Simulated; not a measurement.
Ta (bcc), cell Ta54, started from the crystal [in the run: it stayed crystalline; mean temperature 961 K (target 970 K)]; MD at a mean temperature of 961 K and a mean pressure of -0.9 GPa, 5.3 ps sampled (in preparation the cell's shape was held), k-points: one point, (1/4, 1/4, 1/4), no spin polarisation or spin-orbit coupling.

Prepared at the same level. The single k-point off the zone centre breaks the cell's symmetry and adds a spurious shear stress. The cell wasn't fully relaxed to the target pressure: the run's mean is -0.9 GPa. On the run's last frame a denser k-mesh moved the forces by 0.092 eV/Å rms, the static pressure by 0.20 GPa and the free energy by 5 meV/atom, which is about how far such values are converged. Warnings of the run: stress scf threshold loose, symmetry auto disabled.

Question: What first peak of g(r); coordination of Ta (bonds up to Ta-Ta 4.06 Å); density; Ta-Ta-Ta angle does the program with PBE give?

Answer: 
| Property | Value |
|---|---|
| first peak of g(r) | 2.88 Å, height 4.4 |
| coordination of Ta (bonds up to Ta-Ta 4.06 Å) | 14.00 (14-fold 100 %) |
| density | 16.03 g/cm³ |
| Ta-Ta-Ta angle | mean 96°, spread 36°, most frequent near 56° |
